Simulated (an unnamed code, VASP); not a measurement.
# SnTe2 in two plane-wave programs

Wanted: the spread between two codes on one cell, functional and k mesh. The cell is taken from a series of runs on this material, whose earlier steps may have relaxed, scaled, displaced or heated it; both programs get it as it stands.

Method: plane waves, with VASP 6.6.1 beside it; PBEsol, in the unnamed code.

## (1) The starting structure

The cell holds 9 atoms: 3 Sn and 6 Te. Cell: a = 3.716 Å, b = 9.832 Å, c = 32.577 Å, α = 90.0°, β = 90.0°, γ = 79.1°. It derives from SnTe2. Vacuum lies along c.

## (2) the unnamed code: single point, PBEsol

The unnamed code runs on its default PAW (the set named soft_2) files.

A single point takes one fixed geometry, so differences don't come from the geometry; what else differs is listed under the comparison.

Contents of input.yaml:

```yaml
crystal:
  lattice:
    - [3.716222453, 0.0, 0.0]
    - [1.8581112265, 9.6550291513, 0.0]
    - [0.0, 0.0, 32.5772407938]
  atoms:
    - { symbol: Sn, position: [0.8888888889, 0.2222222222, 0.3253805339] }
    - { symbol: Sn, position: [0.2222222222, 0.5555555556, 0.3058753009] }
    - { symbol: Sn, position: [0.5555555556, 0.8888888889, 0.2896324291] }
    - { symbol: Te, position: [0.4728542749, 0.0542914501, 0.3787892264] }
    - { symbol: Te, position: [0.7675864194, 0.4648271613, 0.3765284329] }
    - { symbol: Te, position: [0.0928922693, 0.8142154613, 0.3615542293] }
    - { symbol: Te, position: [0.4160346139, 0.1679307721, 0.2481336054] }
    - { symbol: Te, position: [0.7879691362, 0.4240617276, 0.2458728119] }
    - { symbol: Te, position: [0.1293299529, 0.7413400942, 0.2308986083] }
  periodic: [true, true, false]
kpoints:
  mp_grid: { grid: [10, 10, 1] }
hamiltonian:
  xc: pbesol
scf:
  occupations: { method: methfessel_paxton, width: 0.15 }
output:
  forces: true
  stress: true
  eigenvalues: true
```

Run with:

```console
$ dft run input.yaml --threads 8 --pin off --max-ram 14336MiB --backend cpu --events-out ev --progress --plain --runs-dir out
```

Numbers of over 12 decimals in the logs are rounded to 6 here.

Log:

```text
Engine: dft, aarch64-unknown-linux-gnu
Pseudopotentials: kind: paw
Pseudopotential: Sn, paw, valence charge 14, recommended cutoff 420 eV (normal), Sn.paw
Pseudopotential: Te, paw, valence charge 16, recommended cutoff 420 eV (normal), Te.paw
Functional definition: PBEsol
  exchange = pbesol_x
  correlation = pbesol_c
Crystal: 9 atoms, lattice volume = 1168.879 Å³
Basis set: ecut = 420 eV, 22923 PW (Γ), exchange–correlation on 50×144×450 points (8 copies of the dense FFT grid, shifted against one another)
Bands: 83, of which v1, the nominal top of the filled ones, is band 69 counted from 1 (68 counted from 0)
Symmetry: 2 space group operations
Space group: Cm (ITA 8), of the structure as read, at distance tolerance 1.1e-4 Å
k-points: 31 of 100 (time reversal used)
Non-local potential: Sn, projectors of the file, l = 0: 2, l = 1: 2, l = 2: 2, l = 3: 2
Non-local potential: Te, projectors of the file, l = 0: 2, l = 1: 2, l = 2: 2, l = 3: 2
PAW form: soft (Blöchl's): semilocal exchange-correlation on the pseudo side does not see the compensation charge
PAW frozen core: Sn, regenerated for the run's functional, and the local potential with it (the file was generated under x = pbe(κ = 0.804, μ = 0.219515), c = pbe(β = 0.066725))
PAW frozen core: Te, regenerated for the run's functional, and the local potential with it (the file was generated under x = pbe(κ = 0.804, μ = 0.219515), c = pbe(β = 0.066725))
PAW one-centre angular grid: Sn, 590 points (default); XC on 64 Gauss nodes
PAW one-centre angular grid: Te, 590 points (default); XC on 64 Gauss nodes
Initial density: superposition of atomic densities (neutral atoms: chi_scale 0, normalization atom), corrected by the library's trained network
Initial wavefunctions: pseudopotential atomic-orbital guess
Functional: x = pbesol(κ = 0.804, μ = 0.123457), c = pbesol(β = 0.046)
SCF iter   1: F=—  HF=-59257.311073 eV  |F-HF|=—  |Δ(HF+E_count)|=         —  Δρ=1.88e-3  dr2=9.75e-2  ethr=1.77e-3  ⟨swp⟩=16.7  Hψ=16258  notcnv=0  defer=1
preconditioner: auto → LDOS  [metal: Δε(μ)=0.034 eV  Ē_g=8.044 eV  σ=0.150 eV  W_gap=0.19  n_scr=122 (ndim 8)  ℏωp=7.5 eV  f_vac=0.739  D(μ)=3.77/eV (n_scr^D=16)  β→1.0]
SCF iter   2: F=—  HF=-59257.305368 eV  |F-HF|=—  |Δ(HF+E_count)|=   5.71e-3  S|Δr|=    0.00e0  Δρ=1.04e-3  dr2=4.50e-2  ethr=7.07e-5  ⟨swp⟩=3.0  Hψ=5669  notcnv=0  defer=84
SCF iter   3: F=—  HF=-59257.299055 eV  |F-HF|=—  |Δ(HF+E_count)|=   6.31e-3  S|Δr|=    0.00e0  Δρ=3.11e-4  dr2=3.47e-3  ethr=3.26e-5  ⟨swp⟩=2.8  Hψ=4669  notcnv=0  defer=84
SCF iter   4: F=—  HF=-59257.298527 eV  |F-HF|=—  |Δ(HF+E_count)|=   5.28e-4  S|Δr|=    0.00e0  Δρ=7.82e-5  dr2=1.71e-4  ethr=2.51e-6  ⟨swp⟩=3.0  Hψ=5111  notcnv=0  defer=84
SCF iter   5: F=—  HF=-59257.298531 eV  |F-HF|=—  |Δ(HF+E_count)|=   3.84e-6  S|Δr|=    0.00e0  Δρ=2.54e-5  dr2=8.62e-6  ethr=1.24e-7  ⟨swp⟩=3.0  Hψ=5063  notcnv=0  defer=84
SCF iter   6: F=—  HF=-59257.298392 eV  |F-HF|=—  |Δ(HF+E_count)|=   1.39e-4  S|Δr|=    0.00e0  Δρ=8.12e-6  dr2=1.00e-6  ethr=6.25e-9  ⟨swp⟩=3.1  Hψ=5751  notcnv=0  defer=71
SCF iter   7: F=—  HF=-59257.298393 eV  |F-HF|=—  |Δ(HF+E_count)|=   6.48e-7  S|Δr|=    0.00e0  Δρ=2.54e-6  dr2=1.12e-7  ethr=7.26e-10  ⟨swp⟩=2.9  Hψ=4953  notcnv=0  defer=71
SCF iter   8: F=-59257.298393 eV  HF=-59257.298393 eV  |F-HF|=1.96e-8  |Δ(HF+E_count)|=   1.84e-7  S|Δr|=    0.00e0  Δρ=8.43e-7  dr2=1.27e-8  ethr=7.25e-11  ⟨swp⟩=21.5  Hψ=14935  notcnv=0
SCF 1 converged in 8 iterations: F = -59257.298393 eV  dr2 = 1.27e-8
  greatest PAW one-centre occupation: 0.998 electrons in one spin orbital (limit 2), on the Te atom at site 7 (counted from 0), in its partial waves of l = 2
SCF converged after 8 iterations
Stability not checked: this state was not tested for a lower state beside it, because cold or Methfessel-Paxton smearing, or corrected tetrahedra, fill the levels in a way that the test cannot read (fill_not_monotonic; see scf.lower_state_search)
Free energy (F): -59257.298393 eV
Harris-Foulkes:  -59257.298393 eV  (|F-HF|=1.96e-8)
Internal energy: -59257.304909 eV  (E = F + TS)
E sigma→0 (E₀):  -59257.300022 eV
Entropy (-TS):   0.006516 eV (0.724 meV/atom)
Fermi energy:    -4.771322 eV
--- Per-component energies (eV) ---
  E_band       = -3760.243635
  E_kinetic    = 1647.489192
  E_local      = -297552.731969  (includes V_loc(G=0)·N_el)
  E_nonlocal   = -1939.564904
  E_hartree    = 149169.227977
  E_xc         = -1880.029850
  E_vxc        = -917.579030  (∫ρ·V_xc dr)
  E_paw        = -39697.945504  (= ΣΔE_a)
  E_vpaw       = -3336.311465  (= ΣTr[D̂ρ^β])
  E_aug_tail   = -0.001148  (compensation charges beyond the density's cutoff)
  E_ewald      = 130993.147888
  E_core_change = 3.103410  (= ΣΔE_core)
  E_smearing   = 0.006516  (= −TS)
  E_closure    = -0.000000  (closes the sum)
  Σ components = -59257.298393   (vs F -59257.298393, Δ=0.00e0)
--- Forces (eV/Å), atoms counted from 1 ---
  atom   1  Sn     0.00000000    -0.16030884    -0.04499584
  atom   2  Sn     0.00000000     0.21580751     0.21950217
  atom   3  Sn     0.00000000    -0.21718669    -0.49293071
  atom   4  Te     0.00000000     0.62677092     0.31341700
  atom   5  Te     0.00000000     0.07268076     0.09604869
  atom   6  Te     0.00000000    -0.65382363    -0.15388853
  atom   7  Te     0.00000000    -0.34435210     0.16413112
  atom   8  Te     0.00000000     0.23610037    -0.26878465
  atom   9  Te     0.00000000     0.22430873     0.16750509
  max |Σ_I F_I| component: 4.35e-6 eV/Å
--- 2D stress c σ (N/m, compression-positive) ---
        1.267991       0.000000       0.000000
        0.000000       1.411243       0.000000
        0.000000       0.000000       0.000000
  P = ½ c Tr σ = 1.3396 N/m
--- Band table (eV; the first three rows and the last of 31) ---
  k-point 0: bands = [... 65 lower, -4.8602, -4.6996, -4.6508, -4.0812, -3.9581, -3.8021, -3.4973, -2.8980, ... 10 higher]
  k-point 1: bands = [... 65 lower, -4.7740, -4.6734, -4.6301, -4.0943, -3.9788, -3.8241, -3.5211, -2.8869, ... 10 higher]
  k-point 2: bands = [... 65 lower, -4.9446, -4.5833, -4.5826, -4.1413, -4.0282, -3.8190, -3.5888, -2.8378, ... 10 higher]
  k-point 30: bands = [... 65 lower, -6.1058, -6.0414, -5.8606, -5.8111, -5.4395, -5.2375, -4.6469, -3.3645, ... 10 higher]
  ° read free of the cell's end (the report's vacuum.weakly_bound_levels)
```

Elapsed: 44 s, on 8 threads of Arm Neoverse V2, shared host.

In the SCF lines HF is the Harris–Foulkes energy and dr2 the Hartree energy of the density residual, in eV; the loop may stop once dr2 is under the threshold and the program's other checks hold. Hψ counts applications of the Hamiltonian.

## (3) VASP: single point, PBEsol

The same cell, functional, mesh and smearing now go to VASP, with its own data sets.

Lines of VASP's logs that name or quote its potential files are left out.

Contents of INCAR:

```
SYSTEM = SnTe2
PREC = Accurate
ENCUT = 400
EDIFF = 1E-06
NELM = 120
ISMEAR = 1
SIGMA = 0.15
LREAL = .FALSE.
ALGO = Normal
GGA = PS
NBANDS = 48
LORBIT = 11
LWAVE = .FALSE.
LCHARG = .FALSE.
ISIF = 2
LDIPOL = .TRUE.
IDIPOL = 3
DIPOL = 0.5 0.5 0.307
LVHAR = .TRUE.
LASPH = .TRUE.
GGA_COMPAT = .FALSE.
NELMDL = -8
KPAR = 2
```

Contents of POSCAR:

```
SnTe2
1.0
    3.7162224530      0.0000000000      0.0000000000
    1.8581112265      9.6550291513      0.0000000000
    0.0000000000      0.0000000000     32.5772407938
Sn Te
3 6
Direct
    0.8888888889      0.2222222222      0.3253805339
    0.2222222222      0.5555555556      0.3058753009
    0.5555555556      0.8888888889      0.2896324291
    0.4728542749      0.0542914501      0.3787892264
    0.7675864194      0.4648271613      0.3765284329
    0.0928922694      0.8142154613      0.3615542293
    0.4160346139      0.1679307721      0.2481336054
    0.7879691362      0.4240617276      0.2458728119
    0.1293299529      0.7413400942      0.2308986083
```

Contents of KPOINTS:

```
Automatic mesh
0
Gamma
10 10 1
0 0 0
```

The projector-augmented-wave data sets are Sn_d and Te (PBE family, release 64).

Run with:

```console
$ mpirun -np 2 vasp_std
```

Log:

```text
[banner, memory and clock lines left out]
running    2 mpi-ranks, on    1 nodes
 distrk:  each k-point on    1 cores,    2 groups
 distr:  one band on    1 cores,    1 groups

 POSCAR found type information on POSCAR SnTe
 POSCAR found :  2 types and       9 ions
|                                                                             |
|               ----> ADVICE to this user running VASP <----                  |
|                                                                             |
|     You enforced a specific xc type in the INCAR file but a different       |
|     [... a line on the potential file left out ...]
|     I HOPE YOU KNOW WHAT YOU ARE DOING!                                     |
|                                                                             |

 LDA part: xc-table for (Slater+PW92), standard interpolation
 POSCAR, INCAR and KPOINTS ok, starting setup
 FFT: planning ... GRIDC
 FFT: planning ... GRID_SOFT
 FFT: planning ... GRID
 WAVECAR not read
 entering main loop
       N       E                     dE             d eps       ncg     rms          rms(c)
DAV:   1     0.545571493976E+03    0.54557E+03   -0.26599E+04  3656   0.999E+02
DAV:   2     0.277783408147E+02   -0.51779E+03   -0.50767E+03  3992   0.242E+02
DAV:   3    -0.306297604955E+02   -0.58408E+02   -0.57941E+02  3872   0.990E+01
DAV:   4    -0.330021854766E+02   -0.23724E+01   -0.23646E+01  4024   0.232E+01
DAV:   5    -0.330754799930E+02   -0.73295E-01   -0.73254E-01  4312   0.385E+00
DAV:   6    -0.330782637965E+02   -0.27838E-02   -0.27835E-02  4288   0.658E-01
DAV:   7    -0.330784233082E+02   -0.15951E-03   -0.15951E-03  4680   0.138E-01
DAV:   8    -0.330784266088E+02   -0.33006E-05   -0.32998E-05  4152   0.192E-02    0.145E+01
DAV:   9    -0.328518434336E+02    0.22658E+00   -0.65661E-01  3752   0.472E+00    0.865E+00
DAV:  10    -0.329142230647E+02   -0.62380E-01   -0.10247E+00  3520   0.461E+00    0.163E+00
DAV:  11    -0.328317911969E+02    0.82432E-01   -0.94888E-01  3672   0.355E+00    0.932E-01
DAV:  12    -0.327983070203E+02    0.33484E-01   -0.22766E-01  3448   0.215E+00    0.637E-01
DAV:  13    -0.327975479264E+02    0.75909E-03   -0.29210E-02  3416   0.946E-01    0.423E-01
DAV:  14    -0.327974961917E+02    0.51735E-04   -0.38056E-03  3808   0.313E-01    0.302E-01
[...]
DAV:  23    -0.327978592627E+02   -0.72034E-04   -0.33600E-06  2544   0.712E-03    0.400E-03
DAV:  24    -0.327978988804E+02   -0.39618E-04   -0.11598E-06  2472   0.392E-03    0.327E-03
DAV:  25    -0.327979112088E+02   -0.12328E-04   -0.17170E-07  2296   0.163E-03    0.275E-03
DAV:  26    -0.327979326498E+02   -0.21441E-04   -0.47563E-07  2224   0.145E-03    0.147E-03
DAV:  27    -0.327979362606E+02   -0.36108E-05   -0.94513E-08  2280   0.880E-04    0.175E-03
DAV:  28    -0.327979382085E+02   -0.19479E-05   -0.16049E-08  2088   0.751E-04    0.556E-04
DAV:  29    -0.327979400965E+02   -0.18880E-05   -0.24121E-08  2104   0.475E-04    0.401E-04
DAV:  30    -0.327979407717E+02   -0.67524E-06   -0.75492E-10  2072   0.418E-04
   1 F= -.32797941E+02 E0= -.32800121E+02  d E =0.654171E-02
```

OUTCAR, selected parts (step 3):

```text
ion  position               nearest neighbor table
   1  0.889  0.222  0.325-   5 2.87   4 3.02   4 3.02   7 3.17   7 3.17   8 3.24
   2  0.222  0.556  0.306-   8 2.98   8 2.98   9 3.03   5 3.09   5 3.09   6 3.09   3 3.75   3 3.75

  LATTYP: Found a base centered orthorhombic cell.
 ALAT       =     3.7162224530
 B/A-ratio  =     5.1961524227
 C/A-ratio  =     8.7662246289

 Subroutine GETGRP returns: Found  2 space group operations
 (whereof  2 operations were pure point group operations)

The static configuration has the point symmetry C_1h.

 Found     31 irreducible k-points:

   k-points           NKPTS =     31   k-points in BZ     NKDIM =     31   number of bands    NBANDS=     48

   dimension x,y,z NGX =    24 NGY =   64 NGZ =  216
   dimension x,y,z NGXF=    48 NGYF=  128 NGZF=  432

   ENCUT  =  400.0 eV  29.40 Ry    5.42 a.u.   6.06 16.03 53.13*2*pi/ulx,y,z

   NELECT =      78.0000    total number of electrons

 k-points in reciprocal lattice and weights: Automatic mesh
   0.00000000  0.00000000  0.00000000       0.010
   0.10000000  0.00000000  0.00000000       0.040
   0.20000000  0.00000000  0.00000000       0.040
   0.30000000  0.00000000  0.00000000       0.040
   0.40000000  0.00000000  0.00000000       0.040
   0.50000000  0.00000000  0.00000000       0.020
   0.00000000  0.10000000  0.00000000       0.020
   0.20000000  0.10000000  0.00000000       0.020
   0.30000000  0.10000000  0.00000000       0.040
[...]
-0.10000000  0.40000000  0.00000000       0.040
   0.00000000  0.50000000  0.00000000       0.010

 dipolmoment           0.000000      0.000000     -0.001688 electrons x Angstroem

 average (electrostatic) potential at core
       1-108.9020       2-108.8065       3-108.8844       4 -96.5087       5 -96.1388
       6 -96.7814       7 -96.5744       8 -96.6015       9 -96.0412

 E-fermi :  -2.0849

 k-point     1 :       0.0000    0.0000    0.0000
  band No.  band energies     occupation
    ...
     32      -3.7578      2.00000
     33      -3.5454      2.00000
     34      -2.3453      2.03403
     35      -2.2838      2.06819
     36      -2.1714      1.81855
     37      -2.0143      0.29261
     38      -1.9640      0.01662
     39      -1.4001     -0.00000
     40      -1.2697     -0.00000
     41      -1.1181     -0.00000
    ...

 k-point     2 :       0.1000    0.0000    0.0000
  band No.  band energies     occupation
    ...
     33      -3.8292      2.00000
     34      -3.1358      2.00000
     35      -2.6642      2.00000
     36      -2.5515      2.00010
     37      -2.2740      2.07055
     38      -1.9529     -0.01569
     39      -1.5482     -0.00001
     40      -1.3317     -0.00000
     41      -1.1678     -0.00000
     42      -0.7843     -0.00000
    ...

 k-point     3 :       0.2000    0.0000    0.0000
  band No.  band energies     occupation
    ...
     35      -3.5192      2.00000
     36      -3.3222      2.00000
     37      -2.9524      2.00000
     38      -2.4616      2.00220
     39      -2.1179      1.36250
     40      -1.6938     -0.00141
     41      -1.1693     -0.00000
     42      -1.0615     -0.00000
     43      -0.2699     -0.00000
     44       0.3037     -0.00000
    ...

  Total        2.8671611      3.2115150      0.8111911      0.0000000      0.1350314      0.0000000
  in kB        3.9300049      4.4020092      1.1118961      0.0000000      0.1850870      0.0000000
  external PRESSURE =       3.1479700 kB  Pullay stress =       0.0000000 kB

  energy-cutoff  :      400.00
  volume of cell :     1168.88
      direct lattice vectors                 reciprocal lattice vectors
     3.716222453  0.000000000  0.000000000     0.269090457 -0.051786483  0.000000000
     1.858111226  9.655029151  0.000000000     0.000000000  0.103572965  0.000000000
     0.000000000  0.000000000 32.577240794     0.000000000  0.000000000  0.030696277

 POSITION                                       TOTAL-FORCE (eV/Angst)
 -----------------------------------------------------------------------------------
      3.71622      2.14556     10.60000         0.000000     -0.162689     -0.047445
      1.85811      5.36391      9.96457        -0.000000      0.219149      0.223304
      3.71622      8.58225      9.43543        -0.000000     -0.212488     -0.496251
      1.85811      0.52419     12.33991        -0.000000      0.634612      0.323770
      3.71622      4.48792     12.26626        -0.000000      0.078459      0.111501
      1.85811      7.86127     11.77844        -0.000000     -0.667979     -0.143942
      1.85811      1.62138      8.08351         0.000000     -0.349937      0.156737
      3.71622      4.09433      8.00986        -0.000000      0.237934     -0.281155
      1.85811      7.15766      7.52204         0.000000      0.222938      0.153481
 -----------------------------------------------------------------------------------
    total drift:                                0.000123     -0.000364     -0.000308

  FREE ENERGIE OF THE ION-ELECTRON SYSTEM (eV)
  ---------------------------------------------------
  free  energy   TOTEN  =       -32.7979407717 eV

  energy  without entropy=      -32.8044824774  energy(sigma->0) =      -32.80012134

 vacuum level on the upper side and lower side of the slab         2.682         2.691

 total charge
# of ion       s       p       d       tot
------------------------------------------
    1        1.302   0.866  10.005  12.173
    2        1.288   0.890  10.013  12.191
    3        1.302   0.853  10.003  12.158
    4        1.415   1.878   0.040   3.333
    5        1.408   1.889   0.027   3.323
    6        1.423   1.831   0.050   3.304
    7        1.420   1.839   0.041   3.300
    8        1.423   1.847   0.047   3.318
    9        1.407   1.893   0.026   3.326
--------------------------------------------------
tot         12.387  13.786  30.253  56.426

[... 3 further parts left out ...]
```

The run ends at a pressure of 0.31 GPa, with forces up to 0.71 eV/Å.

## (4) Differences

Known differences besides the potentials themselves: the unnamed code cuts the interaction across the vacuum, VASP repeats the sheet with a dipole correction (LDIPOL); the data sets hold 138 valence electrons in the unnamed code (on its default PAW (the set named soft_2) files) and 78 in VASP; the cutoff is 420 eV in the unnamed code and 400 eV in VASP; the unnamed code makes its cores anew for this functional, VASP keeps those of its PBE data sets. Total energies have different zeros and are not compared.

Forces (eV/Å; atoms numbered as in POSCAR):

```csv
atom,"unnamed code x, y, z","VASP x, y, z"
Sn1,"0.000, -0.160, -0.045","0.000, -0.163, -0.047"
Sn2,"0.000, 0.216, 0.220","0.000, 0.219, 0.223"
Sn3,"0.000, -0.217, -0.493","0.000, -0.212, -0.496"
Te4,"0.000, 0.627, 0.313","0.000, 0.635, 0.324"
Te5,"0.000, 0.073, 0.096","0.000, 0.078, 0.112"
Te6,"0.000, -0.654, -0.154","0.000, -0.668, -0.144"
Te7,"0.000, -0.344, 0.164","0.000, -0.350, 0.157"
Te8,"0.000, 0.236, -0.269","0.000, 0.238, -0.281"
Te9,"0.000, 0.224, 0.168","0.000, 0.223, 0.153"
```

The forces differ by 6.8 meV/Å r.m.s., which is 2.7 % of the r.m.s. force of 0.256 eV/Å (both taken over all components). Where the cell holds vacuum, a pressure given here is an average over it and none of the material.

## (5) Outcome

```
r.m.s. force difference (single point, PBEsol) : 2.7 % of the r.m.s. force
```

What this shows: The r.m.s. force difference is 2.7 % of the r.m.s. force (single point, PBEsol), within the 3 % picked in this series as the mark of a large difference. The data sets hold unlike numbers of valence electrons (138 in the unnamed code and 78 in VASP), so part of the differences may come from the potentials. Such differences can come from data sets, numerical settings and the points named under the comparisons, not from the functional's error against experiment.

[Lines on the potential files, build, host, timing and source positions are cut from VASP's logs without a mark.]

[Logs are printed without paths, hosts, clocks, repeated set-up lines and the standing remarks that a program may print on its own settings, such as how far it seeks lower states.]

[Hosts, paths, dates, database ids (printed as entryN), source tags and the programs' standing remarks are cut or masked in the printed files.]

[VASP runs that did not converge can be left out without a line of their own.]
